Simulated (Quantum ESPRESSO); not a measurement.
**Sr₂MgH₆ (changed cell): field gradients at the nuclei**

```yaml
crystal:
  lattice:
    - [5.53019, 0.00000, 0.00000]
    - [-2.76510, 4.78929, 0.00000]
    - [0.00000, 0.00000, 4.10470]
  atoms:
    - { symbol: Sr, position: [0.66667, 0.33333, 0.26226] }
    - { symbol: Sr, position: [0.33333, 0.66667, 0.73774] }
    - { symbol: Mg, position: [0.00000, 0.00000, 0.00000] }
    - { symbol: H, position: [0.82233, 0.64466, 0.76293] }
    - { symbol: H, position: [0.17767, 0.35533, 0.23707] }
    - { symbol: H, position: [0.35534, 0.17767, 0.76293] }
    - { symbol: H, position: [0.64467, 0.82233, 0.23707] }
    - { symbol: H, position: [0.82233, 0.17767, 0.76293] }
    - { symbol: H, position: [0.17767, 0.82233, 0.23707] }
```
The cell was made here from a computed Materials Project entry: strained by -2 % along the unique axis and by +1 % across it, atoms relaxed (PBE without dispersion, pw.x of a modified build of Quantum ESPRESSO, symmetry kept). The parent is Sr2MgH6 in P-3m1; whether this form has been observed was not checked. Stability against distortions was not tested.

Computed: field gradients by a PBE PAW density (pw.x of Quantum ESPRESSO, JTH datasets) with the all-electron reconstruction of Petrilli and co-workers, 30 Ha, k-mesh 5×5×6 through Γ.

```
site                        site symmetry  Vzz (a.u.)   η_Q  ∣C_Q∣ (MHz)
--------------------------  -------------  ----------  ----  -----------
Sr (atoms 1, 2)                        3m      -0.454  0.00  32.5 (⁸⁷Sr)
Mg (atom 3)                           -3m       0.114  0.00  5.33 (²⁵Mg)
H (atoms 4, 5, 6, 7, 8, 9)              m       0.031  0.06   0.021 (²H)
```

Quadrupole moments taken as inputs (sizes, barn, from the tables of PySCF and pymatgen): ⁸⁷Sr 0.305, ²⁵Mg 0.199, ²H 0.00286.

Convention: |Vzz| is the largest principal value, η_Q = (Vxx − Vyy)/Vzz, |C_Q| = |eQVzz/h|. Cores are frozen. Against all-electron runs on small test molecules, this scheme's |Vzz| missed by −3 to +1 % on H. Sr, Mg had no test against all-electron runs. Static lattice: thermal averaging is not included.
